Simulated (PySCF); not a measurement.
Gas-phase reaction: GeH₄ + 4 O ⇌ Ge(OH)₄

Energies from PySCF, thermal terms from the rigid-rotor harmonic-oscillator model, ideal gas at 1 bar. † marks an energy on the PBE0/def2-TZVP geometry and frequencies; other levels use their own. CCSD(T) freezes the core. 6-31G* has spherical d functions here. Open shells (unrestricted): O (multiplicity 3, electronic degeneracy 9); the rest are closed-shell singlets. Spin-orbit splitting is ignored; it lowers the true energy and changes the entropy of O. Ge: all electrons, no relativistic terms. Ge(OH)₄: computed as isolated molecules; such fragments, hydroxides, amides, oligomers or adducts are transient or little studied in the gas. CCSD(T) isn't extrapolated to the basis-set limit; its ΔH°(298 K) is -1850.8 kJ in def2-SVP and -2007.4 kJ in def2-TZVPP. The harmonic model lacks anharmonicity and excited electronic states, which grow with temperature; levels with a mode under 35 cm⁻¹ are left out. Internal rotation in Ge(OH)₄ is treated as a harmonic vibration of one conformer, which makes the entropy rough.

ΔH° and ΔS° at 298 K: BLYP/def2-TZVP† -2039 kJ, -512 J/K; CCSD(T)/def2-SVP† -1851 kJ, -512 J/K; CCSD(T)/def2-TZVPP† -2007 kJ, -512 J/K; HF/6-31G* -1045 kJ, -518 J/K.

Task: With the heat capacities included, give log10 K (1 bar) at 500, 600, 800, 1800, 2000 K from BLYP/def2-TZVP†, CCSD(T)/def2-SVP†, CCSD(T)/def2-TZVPP†, HF/6-31G*.

Result: 
```
T (K)  BLYP/def2-TZVP†  CCSD(T)/def2-SVP†  CCSD(T)/def2-TZVPP†  HF/6-31G*
-----  ---------------  -----------------  -------------------  ---------
500              186.3              166.6                183.0       82.1
600              150.8              134.4                148.0       63.9
800              106.4               94.1                104.3       41.1
1800              32.5               27.0                 31.6        3.3
2000              26.6               21.7                 25.7        0.2
```
